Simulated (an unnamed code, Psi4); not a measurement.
System: C$_{2}$HO$_{2}$, charge 0, multiplicity 2. SMILES: [C](C=O)=O
Geometry from a B3LYP-D3(BJ)/def2-TZVP (unnamed code) optimisation:
```
C
O 1 1.2508
C 1 1.3885 2 119.55
O 3 1.1520 2 148.82 1 180.00
H 1 1.0969 2 125.21 3 180.00
```
Charge 0, spin multiplicity 2.

Quantity: atomisation energy, in kcal/mol. Conventions: atomisation electronic, to ground-state atoms; 6-311+G** with 5d; dispersion terms only where a functional's name holds one; LANL2DZ all-electron up to Ne; valence correlation only; spin-orbit terms left out; six Cartesian d functions in 6-31G* and its kin unless marked 5d; non-relativistic; open shells spin-unrestricted. CBS marks a two-point X^-3 extrapolation of the correlation energy; Hartree-Fock from the larger set. [CCSD(T)-MP2]/basis is that difference in the basis named. First-principles rows: single points at B3LYP-D3(BJ) geometries (unnamed code). A UHF reference is markedly spin-contaminated in at least one set, which strains HF and MP2.

Coupled cluster (unnamed code) is a level with limits of its own, used here on species with T1 under 0.025 (0.045 for open shells) and stable references: RI-MP2/CBS(aug-cc-pVTZ,aug-cc-pVQZ)+[CCSD(T)-MP2]/aug-cc-pVTZ.

Value to compare with, RI-MP2/CBS(aug-cc-pVTZ,aug-cc-pVQZ)+[CCSD(T)-MP2]/aug-cc-pVTZ (unnamed code): 537.8 kcal/mol.

```tsv
level	program	atomisation energy (kcal/mol)	difference
HF/LANL2DZ	unnamed code	266.7	-271.1
PBE/6-31G*	unnamed code	581.2	43.4
B3LYP/6-31G*	unnamed code	541.1	3.3
B3LYP/6-31+G*	unnamed code	534.2	-3.6
B3LYP/6-31G**	unnamed code	542.1	4.3
B3LYP/6-311+G**	unnamed code	537.3	-0.5
PBE0/6-311+G**	unnamed code	544.2	6.4
wB97X-D/6-31G*	Psi4	541.7	3.9
MP2/LANL2DZ	unnamed code	417.7	-120.1
MP2/6-31G*	unnamed code	512.0	-25.8
PBE/def2-TZVPD	unnamed code	581.0	43.2
r2SCAN-D4/def2-TZVPD	unnamed code + dftd4	552.8	15.0
```

Among the 10 habitual levels, HF/LANL2DZ lies farthest from RI-MP2/CBS(aug-cc-pVTZ,aug-cc-pVQZ)+[CCSD(T)-MP2]/aug-cc-pVTZ (unnamed code) (-271.1 kcal/mol) and B3LYP/6-311+G** nearest (-0.5); 5 of 10 lie above it, and their mean absolute difference is 48.2 kcal/mol, the median 5.3. One case shows no general order.

The levels are drawn from those run, B3LYP/6-31G* more often than the rest, none by its result; runs whose electronic state is in doubt are left out.
